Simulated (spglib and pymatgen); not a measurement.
```cif
data_H4I4O4Sr4
_chemical_formula_sum 'Sr4 H4 I4 O4'
_space_group_name_H-M_alt 'Pnma'
_space_group_IT_number 62
_space_group_name_Hall '-P 2ac 2n'
_cell_length_a 7.80026
_cell_length_b 4.29308
_cell_length_c 10.89046
_cell_angle_alpha 90.000
_cell_angle_beta 90.000
_cell_angle_gamma 90.000
loop_
_atom_site_label
_atom_site_type_symbol
_atom_site_symmetry_multiplicity
_atom_site_Wyckoff_symbol
_atom_site_fract_x
_atom_site_fract_y
_atom_site_fract_z
_atom_site_occupancy
Sr1 Sr 4 c 0.17848 0.25000 0.92199 1
H1 H 4 c 0.21789 0.75000 0.09750 1
I1 I 4 c 0.47720 0.25000 0.18026 1
O1 O 4 c 0.13305 0.75000 0.03186 1
```

Q: Do the factor-group analysis of the Γ-point phonons.

A: Point group mmm, 16 atoms in the primitive cell, 48 modes. Γ = 8Ag + 4B1g + 8B2g + 4B3g + 4Au + 8B1u + 4B2u + 8B3u. Acoustic: B1u + B2u + B3u. IR active: 7B1u + 3B2u + 7B3u. Raman active: 8Ag + 4B1g + 8B2g + 4B3g. Silent: 4Au. (Labels as in phonopy's character tables, standard setting.)

Coordinates from mp-643385 of the Materials Project (computed, not measured). Analysis: spglib and pymatgen, 0.01 Å.
